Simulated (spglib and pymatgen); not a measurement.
Consider the following.

```
Ba3CuSb2O9
1.0
    5.88676     0.00000     0.00000
   -2.94338     5.09808     0.00000
    0.00000     0.00000    14.57604
Ba Cu Sb O
6 2 4 18
Direct
  0.33333   0.66667   0.40880
  0.66667   0.33333   0.90880
  0.33333   0.66667   0.10400
  0.66667   0.33333   0.60400
  0.00000   0.00000   0.24120
  0.00000   0.00000   0.74120
  0.66667   0.33333   0.14550
  0.33333   0.66667   0.64550
  0.00000   0.00000   0.49830
  0.00000   0.00000   0.99830
  0.66667   0.33333   0.33350
  0.33333   0.66667   0.83350
  0.16565   0.33130   0.91290
  0.83435   0.16565   0.41290
  0.66870   0.83435   0.91290
  0.83435   0.66870   0.41290
  0.16565   0.83435   0.91290
  0.33130   0.16565   0.41290
  0.48960   0.97920   0.75170
  0.51040   0.48960   0.25170
  0.02080   0.51040   0.75170
  0.51040   0.02080   0.25170
  0.48960   0.51040   0.75170
  0.97920   0.48960   0.25170
  0.83845   0.67690   0.07420
  0.16155   0.83845   0.57420
  0.32310   0.16155   0.07420
  0.16155   0.32310   0.57420
  0.83845   0.16155   0.07420
  0.67690   0.83845   0.57420
```

What is the symmetry of this crystal? Give space group, standard cell and sites.

Hexagonal, point group 6mm, Pearson symbol hP30; the primitive cell holds 30 atoms. Sites, in one of the equivalent choices of origin:

Space group P6₃mc (No. 186); a = b = 5.8868 Å, c = 14.5760 Å, α = β = 90.00°, γ = 120.00°

```
atom  site  symmetry       x       y       z
----  ----  --------  ------  ------  ------
Ba      2b       3m.  0.3333  0.6667  0.4088
Ba      2b       3m.  0.3333  0.6667  0.1040
Ba      2a       3m.  0.0000  0.0000  0.2412
Cu      2b       3m.  0.6667  0.3333  0.1455
Sb      2a       3m.  0.0000  0.0000  0.4983
Sb      2b       3m.  0.6667  0.3333  0.3335
O       6c       .m.  0.3313  0.1657  0.4129
O       6c       .m.  0.5104  0.0208  0.2517
O       6c       .m.  0.3231  0.1615  0.0742
```

Coordinates from mp-17145 of the Materials Project (computed, not measured). Analysis: spglib and pymatgen, 0.01 Å.
